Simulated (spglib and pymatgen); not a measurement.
**SmAsO4 in I4₁/amd**

Space group I4₁/amd, origin choice 1 (No. 141); a = 7.2119 Å, b = 7.2119 Å, c = 6.4055 Å, α = 90.00°, β = 90.00°, γ = 90.00°

```tsv
atom	site	symmetry	x	y	z
Sm	4a	-4m2	0.0000	0.0000	0.0000
As	4b	-4m2	0.0000	0.0000	0.5000
O	16h	.m.	0.3204	0.0000	0.0790
```

The cell is strained by -3 % along [100]; perpendicular directions and fractional coordinates are kept.

Which space group has the crystal after this change?

Orthorhombic, point group mmm (order 8, from 16), Pearson symbol oI24. (No energy is implied.) Sites in one of the equivalent settings:

Space group Imma (No. 74); a = 6.9955 Å, b = 7.2119 Å, c = 6.4055 Å, α = β = γ = 90.00°

```csv
atom,site,symmetry,x,y,z
Sm,4e,mm2,0.0000,0.2500,0.1250
As,4e,mm2,0.0000,0.2500,0.6250
O,8h,m..,0.0000,0.5704,0.2040
O,8i,.m.,0.3204,0.2500,0.0460
```

Structure: Materials Project mp-12929, relaxed with DFT. Worked out with spglib and pymatgen to 0.01 Å.
